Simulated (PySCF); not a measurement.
hydroxy(silylmethyl)silane (CH8OSi2), SMILES [SiH3]C[SiH2]O.

Geometry optimised at r2SCAN-D4/def2-SVP. One conformer was computed; it need not be the lowest.

Two levels are set side by side: TDDFT-PBE/def2-SVPD (PySCF) and TDDFT-M06-2X/def2-SVPD (PySCF). Vertical, same geometry. The lowest singlet is HOMO→LUMO 99 % with PBE and HOMO→LUMO 81 % with the other functional; states are paired by order. Differences are taken from unrounded values.

```csv
quantity,TDDFT-M06-2X
lowest singlet excitation (eV),7.19
lowest triplet excitation (TDA) (eV),6.94
first bright state (f over 0.05) (eV),8.48
its oscillator strength,0.05
```

Q: What does TDDFT-PBE give, and how far is it from TDDFT-M06-2X? (Estimate from the structure and the level; the computed values follow.)

A: 
```tsv
quantity	TDDFT-PBE	TDDFT-PBE minus TDDFT-M06-2X
lowest singlet excitation (eV)	6.25	-0.93
lowest triplet excitation (TDA) (eV)	5.99	-0.95
first bright state (f over 0.05) (eV)	7.45	-1.03
its oscillator strength	0.05	0.00
```

Functionals without exact exchange tend to place singlet excitations lower, as here. Differences between two approximate levels are no errors against the true value.

Rough cost on one machine, each run with all the roots and properties that it gave: TDDFT-M06-2X against TDDFT-PBE about 20 times.
